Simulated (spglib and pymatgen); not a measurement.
Space group Pnma (No. 62); a = 11.682 Å, b = 9.119 Å, c = 8.024 Å, α = β = γ = 90.00°

```json
[
 {"atom": "Tm", "site": "8d", "symmetry": "1", "x": "0.4336", "y": "0.0601", "z": "0.3089"},
 {"atom": "Tm", "site": "4c", "symmetry": ".m.", "x": "0.0053", "y": "0.7500", "z": "0.4757"},
 {"atom": "Tm", "site": "4c", "symmetry": ".m.", "x": "0.2271", "y": "0.7500", "z": "0.1721"},
 {"atom": "Tm", "site": "4c", "symmetry": ".m.", "x": "0.2089", "y": "0.2500", "z": "0.1557"},
 {"atom": "Sb", "site": "8d", "symmetry": "1", "x": "0.1745", "y": "0.0093", "z": "0.4367"},
 {"atom": "Sb", "site": "4c", "symmetry": ".m.", "x": "0.0243", "y": "0.2500", "z": "0.9036"}
]
```

All Sb atoms are moved by 0.15 Å along [110], the rest is kept.

### Question
What space group results, and how do the sites split?

### Answer
Monoclinic, point group m (order 2, from 8), Pearson symbol mP32. Geometry alone; nothing is said of energy. Sites in one of the equivalent settings:

Space group Pc (No. 7); a = 9.119 Å, b = 8.024 Å, c = 11.682 Å, α = β = γ = 90.00°

```json
[
 {"atom": "Tm", "site": "2a", "symmetry": "1", "x": "0.0601", "y": "0.4411", "z": "0.4336"},
 {"atom": "Tm", "site": "2a", "symmetry": "1", "x": "0.9399", "y": "0.0589", "z": "0.5664"},
 {"atom": "Tm", "site": "2a", "symmetry": "1", "x": "0.4399", "y": "0.4411", "z": "0.4336"},
 {"atom": "Tm", "site": "2a", "symmetry": "1", "x": "0.5601", "y": "0.0589", "z": "0.5664"},
 {"atom": "Tm", "site": "2a", "symmetry": "1", "x": "0.7500", "y": "0.2743", "z": "0.0053"},
 {"atom": "Tm", "site": "2a", "symmetry": "1", "x": "0.2500", "y": "0.2257", "z": "0.9947"},
 {"atom": "Tm", "site": "2a", "symmetry": "1", "x": "0.2500", "y": "0.0779", "z": "0.2729"},
 {"atom": "Tm", "site": "2a", "symmetry": "1", "x": "0.7500", "y": "0.5779", "z": "0.2271"},
 {"atom": "Tm", "site": "2a", "symmetry": "1", "x": "0.2500", "y": "0.5943", "z": "0.2089"},
 {"atom": "Tm", "site": "2a", "symmetry": "1", "x": "0.7500", "y": "0.0943", "z": "0.2911"},
 {"atom": "Sb", "site": "2a", "symmetry": "1", "x": "0.9992", "y": "0.3133", "z": "0.1643"},
 {"atom": "Sb", "site": "2a", "symmetry": "1", "x": "0.9805", "y": "0.1867", "z": "0.8154"},
 {"atom": "Sb", "site": "2a", "symmetry": "1", "x": "0.4805", "y": "0.3133", "z": "0.1643"},
 {"atom": "Sb", "site": "2a", "symmetry": "1", "x": "0.4992", "y": "0.1867", "z": "0.8154"},
 {"atom": "Sb", "site": "2a", "symmetry": "1", "x": "0.7399", "y": "0.3464", "z": "0.4656"},
 {"atom": "Sb", "site": "2a", "symmetry": "1", "x": "0.2399", "y": "0.1536", "z": "0.5141"}
]
```

Structure: Materials Project mp-543052, relaxed with DFT. Analysis: spglib and pymatgen, 0.01 Å.
